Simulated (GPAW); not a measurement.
A computed N K-edge spectrum of one site in a crystal of N, Ta and Ti, with its zero at a photon energy of about 394.8 eV (raw 402.5 eV, less 7.8 eV of added terms; LDA puts this hole about 4 eV below PBE, itself good to a few eV). Method: GPAW, LDA, excited-electron core hole (neutral cell) in a small cell, dipole transitions, broadening that rises with energy, without spin-orbit coupling.

Energy from the lowest empty level; intensity scaled to a mean of 1 over the first 20 eV:

```
E (eV)  intensity
  -2.0       0.00
  -1.4       0.00
  -0.8       0.01
  -0.2       0.21
   0.4       0.80
   1.0       1.42
   1.6       2.05
   2.2       2.03
   2.8       1.59
   3.4       1.23
   4.0       1.34
   4.6       1.31
   5.2       1.34
   5.8       1.60
   6.4       1.77
   7.0       1.76
   7.6       1.40
   8.2       1.20
   8.8       1.14
   9.4       1.04
  10.0       1.09
  10.6       1.16
  11.2       1.09
  11.8       0.92
  12.4       0.73
  13.0       0.57
  13.6       0.48
  14.2       0.45
  14.8       0.48
  15.4       0.52
  16.0       0.53
  16.6       0.49
  17.2       0.41
  17.8       0.33
  18.4       0.29
  19.0       0.28
  19.6       0.30
  20.2       0.31
  20.8       0.33
  21.4       0.35
  22.0       0.38
  22.6       0.44
  23.2       0.52
  23.8       0.62
  24.4       0.72
  25.0       0.80
  25.6       0.87
  26.2       0.93
  26.8       1.00
  27.4       1.07
  28.0       1.14
  28.6       1.19
  29.2       1.20
  29.8       1.16
```

Question: Which coordination does this site have?

A K edge sees empty p states; the first features are N p mixed into the empty d states of the Ta and Ti neighbours, and the broad ones above probably into the cations' higher empty bands. It is atom 2 of rock-salt (TiN)1-x(TaN)x, x = 0.75, with 1 Ti at 2.13 Å, 4 Ta at 2.16 Å and 1 Ta at 2.19 Å (octahedral). Its main maxima below 24 eV lie at 1.9 eV (2.15), 4.2 eV (1.39), 6.7 eV (1.81), 10.6 eV (1.16) and 15.8 eV (0.53). A near-edge spectrum doesn't fix the structure by itself; it is matched against candidates. The holes are only 6.1 Å apart, so the shape is probably not converged with cell size; no larger cell was run here. Lifetime broadening is put in by hand, and intensities beyond about 20 eV depend on it and on the partial waves; weight that the partial waves miss at high energy is lost.

Measured cost of this study's runs, whether or not they are used above (GPAW, LDA, Ta3TiN4, 16 atoms, cutoff 500 eV), all on 4 MPI ranks of Arm Neoverse V2, shared host:

| run | k-mesh | spectrum's k-mesh | empty bands | core hole | wall time |
| --- | --- | --- | --- | --- | --- |
| SCF | 4×4×4 | – | – | – | 1.8 min |
| core-level spectrum | 5×5×5 | 6×6×6 | 124 | XCH | 10 min |

[Banner, clock and machine lines of the logs are left out without a mark of their own.]

[Logs are printed without paths, hosts, clocks, repeated set-up lines and the standing remarks that a program may print on its own settings, such as how far it seeks lower states.]

[Hosts, paths, dates, database ids (printed as entryN), source tags and the programs' standing remarks are cut or masked in the printed files.]

[Lists of maxima count a maximum above −3 eV only where it reaches 4 % of the highest in the window and stands out from its surroundings by 2 % of it (1.5 % where it reaches 55 %); shoulders and weaker maxima are passed over, and of the rest the first, up to two pre-edge ones and the few strongest are named.]
